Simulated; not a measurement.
Run on BN (P6_3mc, 4 atoms in the cell): relaxation of cell and atoms.

Method: PBE, PAW files (plane waves).

```
BN
1.0
    2.49546     0.00000     0.00000
   -1.24773     2.16113     0.00000
    0.00000     0.00000     4.13005
B N
2 2
Direct
  0.66667   0.33333   0.99972
  0.33333   0.66667   0.49972
  0.66667   0.33333   0.62528
  0.33333   0.66667   0.12528
```

Reference input (self-consistent single point, DFT, PBE, plane waves, PAW files): basis.ecutwfc = 420 eV; kpoints.mp_grid.grid = 12 12 7; hamiltonian.xc = pbe; hamiltonian.pseudopotentials = {kind: paw} (an earlier, softer set of the program's PAW files); scf.occupations.method = fixed. This run's input differs from it in these lines:

```diff
@@ -20,2 +20,4 @@
   occupations: { method: fixed }
+relax:
+  cell: {}
 output:
```

Log, with long lists cut:

```
   [... SCF lines of the steps left out ...]
relax step   1: F+E_penalty+E_count = -1084.35509418 eV  Δ(F+E_penalty+E_count) = +0.000e0 eV  max|allowed force component| = 3.776e-2 eV/Å  Δτ_max = 0.0000 Å  P = +29.008 GPa  Ω = 22.273 Å³  (7 SCF iters, dr2 threshold 1.00e-7 eV, accepted)
relax step   2: F+E_penalty+E_count = -1084.46045104 eV  Δ(F+E_penalty+E_count) = -1.054e-1 eV  max|allowed force component| = 1.871e-2 eV/Å  Δτ_max = 0.0003 Å  P = +11.779 GPa  Ω = 23.137 Å³  energy of the carried Pulay correction = -3.246e-3 eV  [...]
   [... lines left out ...]
relax step   7: F+E_penalty+E_count = -1084.49129123 eV  Δ(F+E_penalty+E_count) = +7.000e-5 eV  max|allowed force component| = 1.463e-4 eV/Å  Δτ_max = 0.0000 Å  P = +0.019 GPa  Ω = 23.861 Å³  energy of the carried Pulay correction = -1.560e-4 eV  (4 [...]
relax step   8: F+E_penalty+E_count = -1084.49141568 eV  Δ(F+E_penalty+E_count) = -1.244e-4 eV  max|allowed force component| = 1.045e-4 eV/Å  Δτ_max = 0.0000 Å  P = +0.023 GPa  Ω = 23.861 Å³  stress off target by 2.49e-2 GPa  SCF on the basis [...]
basis re-selected at this cell: Δ(F+E_penalty+E_count) = -1.244e-4 eV, ΔP = +0.004 GPa vs the last step
the relaxation is at rest under the 12 symmetry operations that the run kept from its start: a minimum is not shown …
Stability not checked: this state was not tested for a lower state beside it, because too few of the mixer's solves of this state at the end of the SCF gave a …
Free energy (F): -1084.491416 eV
Internal energy: -1084.491416 eV  (E = F + TS)
   [... lines left out ...]
Fermi energy:    11.164083 eV
  cell:  # Å, volume = 23.8607 Å³
   [... lines left out ...]
  atoms:
    - { symbol: B, position: [0.6666666666666667, 0.33333333333333337, 0.9998142424160598] }
    - { symbol: B, position: [0.3333333333333333, 0.6666666666666666, 0.49981424241606015] }
    - { symbol: N, position: [0.6666666666666667, 0.33333333333333337, 0.6251857575839399] }
    - { symbol: N, position: [0.3333333333333333, 0.6666666666666666, 0.12518575758394002] }
```

The run converged. 

Summary of the result:
```
Property                                                                                                                  Value
------------------------------------------------  -----------------------------------------------------------------------------
Free energy E − TS (on the zero of these files)                                                                   -1084.4914 eV
Top of the valence band (on the code's own zero)                                                                       11.16 eV
Gap on the k-point mesh                                                                                                 5.22 eV
Pressure                                                                                                               0.02 GPa
Final cell                                        a = 2.5540 Å, b = 2.5540 Å, c = 4.2238 Å, α = 90.00°, β = 90.00°, γ = 120.00°
Final volume per atom                                                                                                   5.97 Å³
Relaxation steps                                                                                                              8
```

The starting cell comes from a database of computed structures (which also holds hypothetical and non-ambient phases and stackings), without a prior relaxation at this level. Its lattice was rescaled by a random factor within 2.5 % of one. The relaxation keeps the symmetry of its start, so its end need not be a minimum. The program's pressure includes its estimate of the finite-basis (Pulay) stress. Without the estimate this run gives -0.59 GPa.

Keys are those of the program.
